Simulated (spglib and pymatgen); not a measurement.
The cell below is in an arbitrary setting: basis, origin, orientation and order of atoms are not standard.

```yaml
crystal:
  lattice:
    - [-6.37976, -1.93365, 0.00000]
    - [6.37976, -1.93365, 0.00000]
    - [-1.76140, 3.86730, 6.46954]
  atoms:
    - { symbol: Ca, position: [0.20330, 0.16482, 0.41616] }
    - { symbol: Ca, position: [0.70810, 0.67022, 0.92126] }
    - { symbol: Ca, position: [0.55740, 0.11272, 0.06716] }
    - { symbol: Cu, position: [0.37840, 0.63452, 0.23856] }
    - { symbol: Cu, position: [0.88510, 0.14462, 0.74696] }
    - { symbol: O, position: [0.81140, 0.39012, 0.83286] }
    - { symbol: O, position: [0.87730, 0.12822, 0.23486] }
    - { symbol: O, position: [0.95880, 0.90612, 0.66456] }
    - { symbol: O, position: [0.29150, 0.87062, 0.31316] }
    - { symbol: O, position: [0.46240, 0.39932, 0.16296] }
    - { symbol: O, position: [0.38950, 0.64102, 0.74736] }
    - { symbol: Sr, position: [0.05720, 0.61312, 0.56726] }
```

Problem. Determine the space group and list the independent atoms.

Solution. Monoclinic, point group m, Pearson symbol mS24; the primitive cell holds 12 atoms. Sites, in one of the equivalent choices of origin:

Space group Cm (No. 8); a = 12.760 Å, b = 3.867 Å, c = 6.705 Å, α = γ = 90.00°, β = 105.23°

| atom | site | symmetry | x | y | z |
|---|---|---|---|---|---|
| Sr | 2a | m | 0.3510 | 0.5000 | 0.1755 |
| Ca | 2a | m | 0.3513 | 0.5000 | 0.6756 |
| Ca | 2a | m | 0.1479 | 0.0000 | 0.8215 |
| Ca | 2a | m | 0.1482 | 0.0000 | 0.3266 |
| Cu | 2a | m | 0.4992 | 0.0000 | 0.9958 |
| Cu | 2a | m | 0.0009 | 0.5000 | 0.5042 |
| O | 2a | m | 0.1605 | 0.5000 | 0.5798 |
| O | 2a | m | 0.1553 | 0.5000 | 0.0782 |
| O | 2a | m | 0.3394 | 0.0000 | 0.4296 |
| O | 2a | m | 0.3396 | 0.0000 | 0.9099 |
| O | 2a | m | 0.0035 | 0.0000 | 0.5079 |
| O | 2a | m | 0.0032 | 0.0000 | 0.9954 |

Coordinates from mp-1218400 of the Materials Project (computed, not measured). Worked out with spglib and pymatgen to 0.01 Å.
